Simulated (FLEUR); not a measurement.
## Magnetic state of Cr3PtN from several starts

Aim: find out whether Cr3PtN carries moments, and which collinear order costs least.

Calculated with FLEUR MaX-R8.1; PBE; all-electron FLAPW, Dirac cores, scalar-relativistic bands.

## Step 1: Set-up

Symmetry: Pm-3m, No. 221, cubic system. Conventional cell: a = 3.913 Å, b = 3.913 Å, c = 3.913 Å, α = 90.00°, β = 90.00°, γ = 90.00°. Cr has 2 N at 1.96 Å nearest. Nearest to Pt lie 12 Cr at 2.77 Å. Nearest to N lie 6 Cr at 1.96 Å. Farther neighbours and most contacts between anions are not listed.

As a file:

```xyz
5
Lattice="3.9134 0.0000 0.0000 0.0000 3.9134 0.0000 0.0000 0.0000 3.9134" Properties=species:S:1:pos:R:3 pbc="T T T"
Cr    1.9567    0.0000    1.9567
Cr    0.0000    1.9567    1.9567
Cr    1.9567    1.9567    0.0000
Pt    0.0000    0.0000    0.0000
N     1.9567    1.9567    1.9567
```

The cell comes from a database of computed structures and need not be the stable phase.

## Step 2: Start 1: ferro +++

The parallel start is the test of whether parallel moments hold.

inpgen writes inp.xml from crystal.txt; cutoffs, mixing, functional, smearing and local orbitals are then set in the file. The k list default-1 (kpts.xml, not shown) is a Γ-centred 8×8×8 mesh; where the ranks do not divide the number of points, some are split in two of half the weight.

Input file inp.xml:

```
<?xml version="1.0" encoding="UTF-8" standalone="no"?>
<fleurInput fleurInputVersion="0.39">
   <comment>
      Cr3PtN
   </comment>
   <calculationSetup>
      <cutoffs Kmax="4.4" Gmax="13.2" GmaxXC="13.2" numbands="0"/>
      <scfLoop itmax="90" minDistance="0.00002" maxIterBroyd="15" imix="Anderson" alpha="0.05" precondParam="0.0" spinf="2.0" sdNocoIR="T"/>
      <coreElectrons ctail="T" frcor="F" kcrel="0" coretail_lmax="0"/>
      <xcFunctional name="pbe" relativisticCorrections="F"/>
      <magnetism jspins="2"/>
      <soc l_soc="F" theta="0.0" phi="0.0" spav="F"/>
      <expertModes spex="0" secvar="F"/>
      <geometryOptimization l_f="F" forcealpha="1.0" forcemix="BFGS" epsdisp="0.00001" epsforce="0.00001"/>
      <ldaU l_linMix="F" mixParam="0.05" spinf="1.0"/>
   </calculationSetup>
   <cell>
      <bzIntegration valenceElectrons="63.0" mode="hist" fermiSmearingEnergy="0.00110248">
         <kPointListSelection listName="default-1"/>
         <xi:include xmlns:xi="http://www.w3.org/2001/XInclude" href="kpts.xml"> </xi:include>
      </bzIntegration>
      <xi:include xmlns:xi="http://www.w3.org/2001/XInclude" href="sym.xml"> </xi:include>
      <bulkLattice scale="1.0">
         <bravaisMatrix>
            <row-1>    7.3952219457235273     0.0000000000000000     0.0000000000000000</row-1>
            <row-2>    0.0000000000000000     7.3952219457235273     0.0000000000000000</row-2>
            <row-3>    0.0000000000000000     0.0000000000000000     7.3952219457235273</row-3>
         </bravaisMatrix>
      </bulkLattice>
   </cell>
   <atomSpecies>
      <species name="Chromium (2.500" element="Cr" atomicNumber="24">
         <mtSphere radius="2.3" gridPoints="761" logIncrement="0.016"/>
         <atomicCutoffs lmax="8" lnonsphr="6"/>
         <electronConfig flipSpins="F">
            <coreConfig>(1s1/2) (2s1/2) (2p1/2) (2p3/2)</coreConfig>
            <valenceConfig>(3s1/2) (3p1/2) (3p3/2) (4s1/2) (3d3/2) (3d5/2)</valenceConfig>
            <stateOccupation state="(4s1/2)" spinUp="0.5" spinDown="0.5"/>
            <stateOccupation state="(3d3/2)" spinUp="1.0" spinDown="1.0"/>
            <stateOccupation state="(3d5/2)" spinUp="2.75" spinDown="0.25"/>
         </electronConfig>
         <energyParameters s="4" p="4" d="3" f="4"/>
         <lo type="SCLO" l="0" n="3" eDeriv="0"/>
         <lo type="SCLO" l="1" n="3" eDeriv="0"/>
      </species>
      <species name="Platinum (Pt)" element="Pt" atomicNumber="78">
         <mtSphere radius="2.8" gridPoints="925" logIncrement="0.015"/>
         <atomicCutoffs lmax="10" lnonsphr="8"/>
         <electronConfig flipSpins="F">
            <coreConfig>(1s1/2) (2s1/2) (2p1/2) (2p3/2) (3s1/2) (3p1/2) (3p3/2) (4s1/2) (3d3/2) (3d5/2) (4p1/2) (4p3/2) (5s1/2) (4d3/2) (4d5/2) (4f5/2) (4f7/2)</coreConfig>
            <valenceConfig>(5p1/2) (5p3/2) (6s1/2) (5d3/2) (5d5/2)</valenceConfig>
            <stateOccupation state="(6s1/2)" spinUp="0.500000" spinDown="0.500000"/>
            <stateOccupation state="(5d3/2)" spinUp="1.800000" spinDown="1.800000"/>
            <stateOccupation state="(5d5/2)" spinUp="2.700000" spinDown="2.700000"/>
         </electronConfig>
         <energyParameters s="6" p="6" d="5" f="5"/>
         <lo type="SCLO" l="1" n="5" eDeriv="0"/>
      </species>
      <species name="Nitrogen (N)" element="N" atomicNumber="7">
         <mtSphere radius="1.3" gridPoints="431" logIncrement="0.024"/>
         <atomicCutoffs lmax="6" lnonsphr="4"/>
         <electronConfig flipSpins="F">
            <coreConfig>(1s1/2)</coreConfig>
            <valenceConfig>(2s1/2) (2p1/2) (2p3/2)</valenceConfig>
            <stateOccupation state="(2p1/2)" spinUp="0.500000" spinDown="0.500000"/>
            <stateOccupation state="(2p3/2)" spinUp="1.000000" spinDown="1.000000"/>
         </electronConfig>
         <energyParameters s="2" p="2" d="3" f="4"/>
      </species>
   </atomSpecies>
   <atomGroups>
      <atomGroup species="Chromium (2.500">
         <relPos label="                   1">1.000/2.000 .0000000000 1.000/2.000</relPos>
         <relPos label="                   2">.0000000000 1.000/2.000 1.000/2.000</relPos>
         <relPos label="                   3">1.000/2.000 1.000/2.000 .0000000000</relPos>
         <force calculate="T" relaxXYZ="TTT"/>
      </atomGroup>
      <atomGroup species="Platinum (Pt)">
         <relPos label="                   4">.0000000000 .0000000000 .0000000000</relPos>
         <force calculate="T" relaxXYZ="TTT"/>
      </atomGroup>
      <atomGroup species="Nitrogen (N)">
         <relPos label="                   5">1.000/2.000 1.000/2.000 1.000/2.000</relPos>
         <force calculate="T" relaxXYZ="TTT"/>
      </atomGroup>
   </atomGroups>
   <output dos="F" band="F" slice="F">
      <bandDOS minEnergy="-.5*Htr" maxEnergy="0.5*Htr" sigma="0.015" storeEVData="T"/>
      <plotting iplot="0" polar="F">
         <plot TwoD="T" vec1="  1.0  0.0  0.0" vec2="  0.0  1.0  0.0" vec3="  0.0  0.0  1.0" zero="  0.0  0.0  0.0" file="plot"/>
      </plotting>
      <moessbauerParams electricFieldGradient="F" isomerShift="F" coreHyperfine="F" valenceHyperfine="F"/>
   </output>
</fleurInput>
```

Input file crystal.txt:

```
Cr3PtN
&input film=F cartesian=F /
3.91338292330  0.00000000000  0.00000000000
0.00000000000  3.91338292330  0.00000000000
0.00000000000  0.00000000000  3.91338292330
1.8897261246
1.0 1.0 1.0

5
24 0.50000000000  0.00000000000  0.50000000000 : 2.500
24 0.00000000000  0.50000000000  0.50000000000 : 2.500
24 0.50000000000  0.50000000000  0.00000000000 : 2.500
78 0.00000000000  0.00000000000  0.00000000000
7 0.50000000000  0.50000000000  0.50000000000

&kpt div1=8 div2=8 div3=8 gamma=T /
```

Command:

```sh
OMP_NUM_THREADS=1 inpgen -f crystal.txt > inpgen.log  # inp.xml is then edited as shown
OMP_NUM_THREADS=1 mpirun -n 4 fleur_MPI > fleur.log
```

Log:

```text
Welcome to FLEUR        (www.flapw.de)
      MaX-Release 8.1          (www.max-centre.eu)

 ========== k-point set info ==========
 Selected k-point list: default-1
 k-point list type: mesh
 0 x 0 x 0
 Number of k points: 36

 ------------Calculation Setup---------------------------
 Number of MPI-tasks      :            4
 Number of PE/node        :            4
 Number of OMP-threads    :            1
 k-points in parallel     :            4
 pe's per k-point         :            1
 No of k-point loops      :            9
 Eigenvalue solver        :       lapack
 Number of basis functions:          654
 Approximate size of matrices (H+S) per k-point:         0.006 GB
 --------------------------------------------------------
 Iteration:     1   Distance:      40.52483135 me/bohr^3
 Iteration:     2   Distance:      33.31950753 me/bohr^3
 Iteration:     3   Distance:      13.02761749 me/bohr^3
 Iteration:     4   Distance:      10.27215049 me/bohr^3
 Iteration:     5   Distance:       8.35891679 me/bohr^3
 Iteration:     6   Distance:       4.61356384 me/bohr^3
 Iteration:     7   Distance:       5.82586071 me/bohr^3
 Iteration:     8   Distance:       3.62479954 me/bohr^3
 Iteration:     9   Distance:       4.97240919 me/bohr^3
 Iteration:    10   Distance:       5.25349943 me/bohr^3
[... 32 iterations left out ...]
 Iteration:    43   Distance:       0.00057625 me/bohr^3
 Iteration:    44   Distance:       0.00046307 me/bohr^3
 Iteration:    45   Distance:       0.00041983 me/bohr^3
 Iteration:    46   Distance:       0.00023097 me/bohr^3
 Iteration:    47   Distance:       0.00009275 me/bohr^3
 Iteration:    48   Distance:       0.00006417 me/bohr^3
 Iteration:    49   Distance:       0.00004272 me/bohr^3
 Iteration:    50   Distance:       0.00004121 me/bohr^3
 Iteration:    51   Distance:       0.00002179 me/bohr^3
 Iteration:    52   Distance:       0.00001853 me/bohr^3

 ********************************************************************
 Run finished successfully
 Stop message:
   all done
 ********************************************************************

--- out.xml (last complete iteration) ---
<iteration numberForCurrentRun="   52" overallNumber="   52">
         [... left out ...]
         <bandgap value="0.0000000000" units="eV"/>
         <sumValenceSingleParticleEnergies value="-18.4225993913" units="Htr"/>
         <FermiEnergy value="0.6774637216" units="Htr"/>
         <valenceDensity>
            <mtCharges spin="1">
               <mtCharge atomType="1" total="6.6688436" s="1.1350551" p="3.1619578" d="2.3351903" f="0.0275763"/>
               <mtCharge atomType="2" total="7.8601533" s="0.3918679" p="3.3434538" d="4.0739906" f="0.0368715"/>
               <mtCharge atomType="3" total="1.4706099" s="0.4889220" p="0.9726354" d="0.0082580" f="0.0007150"/>
            </mtCharges>
            <mtCharges spin="2">
               <mtCharge atomType="1" total="5.9913167" s="1.1324818" p="3.1595079" d="1.6644074" f="0.0259502"/>
               <mtCharge atomType="2" total="7.7889265" s="0.4053804" p="3.3523883" d="3.9899941" f="0.0305370"/>
               <mtCharge atomType="3" total="1.4900282" s="0.4909789" p="0.9915664" d="0.0068386" f="0.0005849"/>
            </mtCharges>
            <spinDependentCharge spin="1" total="32.5806066" interstitial="3.2433127" mtSpheres="29.3372939"/>
            <spinDependentCharge spin="2" total="30.4193934" interstitial="3.1664886" mtSpheres="27.2529048"/>
            <totalCharge value="63.0000000000"/>
         </valenceDensity>
         [... left out ...]
         <allElectronCharges>
            <spinDependentCharge spin="1" total="79.5806066" interstitial="3.2434408" mtSpheres="76.3371658"/>
            <spinDependentCharge spin="2" total="77.4193934" interstitial="3.1666171" mtSpheres="74.2527763"/>
            <totalCharge value="156.9999999846"/>
         </allElectronCharges>
         <magneticMomentsInMTSpheres units="muBohr">
            <globalMagMoment atomType="1" vec="0.00000   0.00000   0.67753"/>
            <localMagMoment atomType="1" vec="0.00000   0.00000   0.67753"/>
            <globalMagMoment atomType="2" vec="0.00000   0.00000   0.07123"/>
            <localMagMoment atomType="2" vec="0.00000   0.00000   0.07123"/>
            <globalMagMoment atomType="3" vec="0.00000   0.00000  -0.01942"/>
            <localMagMoment atomType="3" vec="0.00000   0.00000  -0.01942"/>
         </magneticMomentsInMTSpheres>
         <moessbauerParams unitsHFF="kG" unitsIS="e/bohr^3" unitsEFG="Htr/bohr^2">
         </moessbauerParams>
         <totalEnergy value="   -21654.2000737368" units="Htr">
            <sumOfEigenvalues value="   -13144.0319509636">
               <coreElectrons value="-13125.6093515722"/>
               <valenceElectrons value="-18.4225993913"/>
            </sumOfEigenvalues>
            <densityCoulombPotentialIntegral value="-36831.3496025060"/>
            <densityEffectivePotentialIntegral value="-37497.5375594954"/>
            <chargeDenXCDenIntegral value="-510.4894102247"/>
            <FockExchangeEnergyValence value="0.0000000000"/>
            <FockExchangeEnergyCore value="0.0000000000"/>
            <atomTypeDependentContributions atomType="1">
               <electronNucleiInteractionDifferentMTs value="3747.7538147591"/>
               <MadelungTerm value="-42.7246371647"/>
            </atomTypeDependentContributions>
            <atomTypeDependentContributions atomType="2">
               <electronNucleiInteractionDifferentMTs value="23191.5990953354"/>
               <MadelungTerm value="-32.3384786595"/>
            </atomTypeDependentContributions>
            <atomTypeDependentContributions atomType="3">
               <electronNucleiInteractionDifferentMTs value="60.6577817096"/>
               <MadelungTerm value="-6.4676631625"/>
            </atomTypeDependentContributions>
            <tkbTimesEntropy value="0.0006076406"/>
            <freeEnergy value="-21654.2006813775"/>
            <extrapolationTo0K value="-21654.2003775572"/>
         </totalEnergy>
         <densityConvergence units="me/bohr^3">
            <chargeDensity spin="1" distance="0.0000141454"/>
            <chargeDensity spin="2" distance="0.0000075192"/>
            <overallChargeDensity distance="0.0000185338"/>
            <spinDensity distance="0.0000130292"/>
         </densityConvergence>
      </iteration>
```

Run time: 3.3 min. Hardware: 4 MPI ranks of Arm Neoverse V1, shared host; peak memory 0.31 GiB; 13 min of CPU time.

Spin moment in the muffin-tin sphere by atom:

```csv
atom,spin moment in the muffin-tin sphere (μB)
Cr1,0.677
Cr2,0.677
Cr3,0.677
Pt4,0.071
N5,-0.019
```

This step gave:

* free energy: -589240.8186 eV
* program's band gap on this mesh (in a metal only a level spacing): 0 eV
* magnetization: 2.161 μB
* final state: ferromagnetic

After 52 cycles the largest moment stands at 0.678 μB.

## Step 3: Run 2 (ferri ++-)

An opposed order shows whether neighbours prefer unlike signs.

inp.xml, as its differences from that of step 2:

```diff
@@ -45,2 +45,16 @@
       </species>
+      <species name="Chromium (-2.500" element="Cr" atomicNumber="24">
+         <mtSphere radius="2.3" gridPoints="761" logIncrement="0.016"/>
+         <atomicCutoffs lmax="8" lnonsphr="6"/>
+         <electronConfig flipSpins="F">
+            <coreConfig>(1s1/2) (2s1/2) (2p1/2) (2p3/2)</coreConfig>
+            <valenceConfig>(3s1/2) (3p1/2) (3p3/2) (4s1/2) (3d3/2) (3d5/2)</valenceConfig>
+            <stateOccupation state="(4s1/2)" spinUp="0.5" spinDown="0.5"/>
+            <stateOccupation state="(3d3/2)" spinUp="1.0" spinDown="1.0"/>
+            <stateOccupation state="(3d5/2)" spinUp="0.25" spinDown="2.75"/>
+         </electronConfig>
+         <energyParameters s="4" p="4" d="3" f="4"/>
+         <lo type="SCLO" l="0" n="3" eDeriv="0"/>
+         <lo type="SCLO" l="1" n="3" eDeriv="0"/>
+      </species>
       <species name="Platinum (Pt)" element="Pt" atomicNumber="78">
@@ -74,2 +88,5 @@
          <relPos label="                   2">.0000000000 1.000/2.000 1.000/2.000</relPos>
+         <force calculate="T" relaxXYZ="TTT"/>
+      </atomGroup>
+      <atomGroup species="Chromium (-2.500">
          <relPos label="                   3">1.000/2.000 1.000/2.000 .0000000000</relPos>
```

crystal.txt, as its differences from that of step 2:

```diff
@@ -11,3 +11,3 @@
 24 0.00000000000  0.50000000000  0.50000000000 : 2.500
-24 0.50000000000  0.50000000000  0.00000000000 : 2.500
+24 0.50000000000  0.50000000000  0.00000000000 : -2.500
 78 0.00000000000  0.00000000000  0.00000000000
```

Log:

```text
[banner, memory and clock lines left out]
Welcome to FLEUR        (www.flapw.de)
      MaX-Release 8.1          (www.max-centre.eu)

 ========== k-point set info ==========
 Selected k-point list: default-1
 k-point list type: mesh
 0 x 0 x 0
 Number of k points: 76

 ------------Calculation Setup---------------------------
 Number of PE/node        :            4
 Number of OMP-threads    :            1
 k-points in parallel     :            4
 pe's per k-point         :            1
 No of k-point loops      :           19
 Eigenvalue solver        :       lapack
 Number of basis functions:          654
 Approximate size of matrices (H+S) per k-point:         0.006 GB
 Iteration:     1   Distance:      40.54282509 me/bohr^3
 Iteration:     2   Distance:      33.42415168 me/bohr^3
 Iteration:     3   Distance:      11.90599900 me/bohr^3
 Iteration:     4   Distance:      10.56549405 me/bohr^3
 Iteration:     5   Distance:       8.94186659 me/bohr^3
 Iteration:     6   Distance:       6.97920143 me/bohr^3
 Iteration:     7   Distance:       2.50031562 me/bohr^3
 Iteration:     8   Distance:       2.33694942 me/bohr^3
 Iteration:     9   Distance:       1.32494450 me/bohr^3
 Iteration:    10   Distance:       1.02221252 me/bohr^3
[... 22 iterations left out ...]
 Iteration:    33   Distance:       0.00108205 me/bohr^3
 Iteration:    34   Distance:       0.00056380 me/bohr^3
 Iteration:    35   Distance:       0.00034251 me/bohr^3
 Iteration:    36   Distance:       0.00018435 me/bohr^3
 Iteration:    37   Distance:       0.00012657 me/bohr^3
 Iteration:    38   Distance:       0.00008109 me/bohr^3
 Iteration:    39   Distance:       0.00004597 me/bohr^3
 Iteration:    40   Distance:       0.00002336 me/bohr^3
 Iteration:    41   Distance:       0.00002024 me/bohr^3
 Iteration:    42   Distance:       0.00000705 me/bohr^3

 ********************************************************************
 Run finished successfully
 Stop message:
   all done
 ********************************************************************

--- out.xml (last complete iteration) ---
<iteration numberForCurrentRun="   42" overallNumber="   42">
         [... left out ...]
         <bandgap value="0.0017034404" units="eV"/>
         <sumValenceSingleParticleEnergies value="-18.3392251283" units="Htr"/>
         <FermiEnergy value="0.6762984040" units="Htr"/>
         <valenceDensity>
            <mtCharges spin="1">
               <mtCharge atomType="1" total="7.1663470" s="1.1413144" p="3.1670321" d="2.8226957" f="0.0265397"/>
               <mtCharge atomType="2" total="5.2627569" s="1.1223303" p="3.1488568" d="0.9531213" f="0.0287270"/>
               <mtCharge atomType="3" total="7.8582729" s="0.3959480" p="3.3388954" d="4.0773030" f="0.0332327"/>
               <mtCharge atomType="4" total="1.4801776" s="0.4877513" p="0.9842993" d="0.0073701" f="0.0006824"/>
            </mtCharges>
            <mtCharges spin="2">
               <mtCharge atomType="1" total="5.4984983" s="1.1279131" p="3.1546411" d="1.1796159" f="0.0270355"/>
               <mtCharge atomType="2" total="7.4011839" s="1.1469453" p="3.1716359" d="3.0484198" f="0.0256545"/>
               <mtCharge atomType="3" total="7.8174840" s="0.4048647" p="3.3553806" d="4.0172372" f="0.0289863"/>
               <mtCharge atomType="4" total="1.4934030" s="0.4893580" p="0.9967399" d="0.0066343" f="0.0006065"/>
            </mtCharges>
            <spinDependentCharge spin="1" total="32.1315411" interstitial="3.1976397" mtSpheres="28.9339014"/>
            <spinDependentCharge spin="2" total="30.8684589" interstitial="3.1593914" mtSpheres="27.7090675"/>
            <totalCharge value="63.0000000000"/>
         </valenceDensity>
         [... left out ...]
         <magneticMomentsInMTSpheres units="muBohr">
            <globalMagMoment atomType="1" vec="0.00000   0.00000   1.66785"/>
            <localMagMoment atomType="1" vec="0.00000   0.00000   1.66785"/>
            <globalMagMoment atomType="2" vec="0.00000   0.00000  -2.13843"/>
            <localMagMoment atomType="2" vec="0.00000   0.00000  -2.13843"/>
            <globalMagMoment atomType="3" vec="0.00000   0.00000   0.04079"/>
            <localMagMoment atomType="3" vec="0.00000   0.00000   0.04079"/>
            <globalMagMoment atomType="4" vec="0.00000   0.00000  -0.01323"/>
            <localMagMoment atomType="4" vec="0.00000   0.00000  -0.01323"/>
         </magneticMomentsInMTSpheres>
         [... left out ...]
         <totalEnergy value="   -21654.2152738054" units="Htr">
            <sumOfEigenvalues value="   -13143.4824293912">
               <coreElectrons value="-13125.1432042630"/>
               <valenceElectrons value="-18.3392251283"/>
            </sumOfEigenvalues>
            <densityCoulombPotentialIntegral value="-36830.9847014612"/>
            <densityEffectivePotentialIntegral value="-37497.3682079176"/>
            <chargeDenXCDenIntegral value="-510.6372488928"/>
            <FockExchangeEnergyValence value="0.0000000000"/>
            <FockExchangeEnergyCore value="0.0000000000"/>
         [... left out ...]
            <tkbTimesEntropy value="0.0005171456"/>
            <freeEnergy value="-21654.2157909509"/>
            <extrapolationTo0K value="-21654.2155323781"/>
         </totalEnergy>
         <densityConvergence units="me/bohr^3">
            <chargeDensity spin="1" distance="0.0000056452"/>
            <chargeDensity spin="2" distance="0.0000039130"/>
            <overallChargeDensity distance="0.0000070531"/>
            <spinDensity distance="0.0000066793"/>
         </densityConvergence>
      </iteration>
```

It took 5.6 min on 4 MPI ranks; peak memory 0.38 GiB; 22 min of CPU time.

Spin moment in the muffin-tin sphere by atom:

| atom | spin moment in the muffin-tin sphere (μB) |
| --- | --- |
| Cr1 | 1.67 |
| Cr2 | 1.67 |
| Cr3 | -2.14 |
| Pt4 | 0.04 |
| N5 | -0.01 |

This step gave:

```
free energy                                                       : -589241.2297 eV
program's band gap on this mesh (in a metal only a level spacing) : 0.001703 eV
magnetization                                                     : 1.263 μB
final state                                                       : ferrimagnetic
```

It lies 137 meV a seeded atom under the first start, and its largest moment is 2.14 μB against 0.678 μB.

(Continued in part 2 of 3.)

[Logs and program files are shortened in this print: banners, set-up blocks, solver, clock and traceback lines can be left out without a mark of their own.]

[Logs are printed without paths, hosts, clocks, repeated set-up lines and the standing remarks that a program may print on its own settings, such as how far it seeks lower states.]

[Hosts, paths, dates, database ids (printed as entryN), source tags and the programs' standing remarks are cut or masked in the printed files.]

[Where a cell is said to come from a database of computed structures, the database is the Materials Project.]
